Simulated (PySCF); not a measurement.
Gas-phase reaction: 3 GeH2F2 = Ge2H6 + GeF4 + F2

Computed with PySCF and rigid-rotor harmonic-oscillator thermochemistry at 1 bar. † marks an energy on the PBE0/def2-TZVP geometry and frequencies; other levels use their own. MP2 and CCSD(T) freeze the core. 6-31G* has spherical d functions here. All species are closed-shell singlets. B3LYP is the form with VWN-RPA correlation. Ge: all electrons, no relativistic terms. GeH2F2: computed as isolated molecules; such fragments, hydroxides, amides, oligomers or adducts are transient or little studied in the gas. MP2 isn't extrapolated to the basis-set limit; its ΔH°(298 K) is 648.3 kJ in def2-SVP and 660.9 kJ in def2-TZVPP. CCSD(T) isn't extrapolated to the basis-set limit; its ΔH°(298 K) is 613.6 kJ in def2-SVP and 623.9 kJ in def2-TZVPP. The harmonic model lacks anharmonicity and excited electronic states, which grow with temperature; levels with a mode under 35 cm⁻¹ are left out. Internal rotation in Ge2H6 is treated as a harmonic vibration of one conformer, which makes the entropy rough.

ΔH° and ΔS° at 298 K: B3LYP/def2-TZVP† 638 kJ, -27 J/K; CCSD(T)/def2-SVP† 614 kJ, -27 J/K; HF/6-31G* 669 kJ, -28 J/K; MP2/def2-TZVPP† 661 kJ, -27 J/K.

Question: With the heat capacities included, give log10 K (1 bar) at 600, 800, 1200, 1600, 1800 K from B3LYP/def2-TZVP†, CCSD(T)/def2-SVP†, HF/6-31G*, MP2/def2-TZVPP†.

Answer: 
| T (K) | B3LYP/def2-TZVP† | CCSD(T)/def2-SVP† | HF/6-31G* | MP2/def2-TZVPP† |
|---|---|---|---|---|
| 600 | -56.8 | -54.7 | -59.5 | -58.8 |
| 800 | -42.8 | -41.3 | -44.9 | -44.4 |
| 1200 | -28.8 | -27.8 | -30.2 | -29.9 |
| 1600 | -21.8 | -21.0 | -22.8 | -22.6 |
| 1800 | -19.5 | -18.8 | -20.3 | -20.1 |
